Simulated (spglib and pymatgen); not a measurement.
## CeMgAu in P-62m

```cif
data_Au3Ce3Mg3
_chemical_formula_sum 'Ce3 Mg3 Au3'
_space_group_name_H-M_alt 'P-62m'
_space_group_IT_number 189
_space_group_name_Hall 'P -6 -2'
_cell_length_a 7.86957
_cell_length_b 7.86957
_cell_length_c 4.10996
_cell_angle_alpha 90.000
_cell_angle_beta 90.000
_cell_angle_gamma 120.000
loop_
_atom_site_label
_atom_site_type_symbol
_atom_site_symmetry_multiplicity
_atom_site_Wyckoff_symbol
_atom_site_fract_x
_atom_site_fract_y
_atom_site_fract_z
_atom_site_occupancy
Ce1 Ce 3 f 0.00000 0.58379 0.00000 1
Mg1 Mg 3 g 0.76174 0.76174 0.50000 1
Au1 Au 2 d 0.33333 0.66667 0.50000 1
Au2 Au 1 a 0.00000 0.00000 0.00000 1
```

Problem. Decompose the zone-centre vibrations into irreducible representations and say which are IR or Raman active.

Solution. Point group -6m2, 9 atoms in the primitive cell, 27 modes. Γ = 2A1' + 2A2' + 7E' + A1'' + 4A2'' + 2E''. Acoustic: E' + A2''. IR active: 6E' + 3A2''. Raman active: 2A1' + 6E' + 2E''. Silent: 2A2' + A1''. (Labels as in phonopy's character tables, standard setting.)

The structure is the DFT-relaxed one (GGA, GGA+U or r2SCAN) of Materials Project entry mp-759835. Analysis: spglib and pymatgen, 0.01 Å.
